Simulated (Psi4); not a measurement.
Br₄Ge, singlet, at a GFN2-xTB geometry. Base run: BLYP/3-21G (Psi4 1.11).

Here is a job for Psi4.
```
memory 2 GB

molecule {
0 1
Br    2.02535694   -0.86834349    0.82053862
Ge    0.00000000    0.00000000   -0.00000000
Br   -1.12672042   -1.66192741   -1.22387628
Br   -1.34295025    0.69271028    1.80166919
Br    0.44431373    1.83756062   -1.39833153
}

set {
  basis 3-21g
}

energy('blyp')
print_variables()
```

Each row names what was changed in the base input (with any setting that the change needs).

```
change                         ΔE vs base (eV)  <S^2>  SCF cycles        outcome
-----------------------------  ---------------  -----  ----------  -------------
base                                      0.00  0.000           7      converged
charge = 2; multiplicity = 1                 -      -           -  not converged
charge = 0; multiplicity = 5              9.53  6.001          48      converged
charge = 1; multiplicity = 2                 -      -           -  not converged
charge = 1; multiplicity = 4                 -      -           -  not converged
reference = unrestricted                  0.00  0.000           7      converged
charge = -1; multiplicity = 2            -1.26  0.750           7      converged
charge = 0; multiplicity = 3                 -      -           -  not converged
```

Open shells are given as the SCF converged; they aren't shown to be the lowest states, and a large step between rows can be another state.

All states are at the same geometry, so the differences are vertical. Another spin state of an ion may lie lower. Anions depend strongly on diffuse functions, and one that lies above the neutral species isn't bound at this level. A row whose <S^2> is well above S(S+1) is a mixture of spin states.
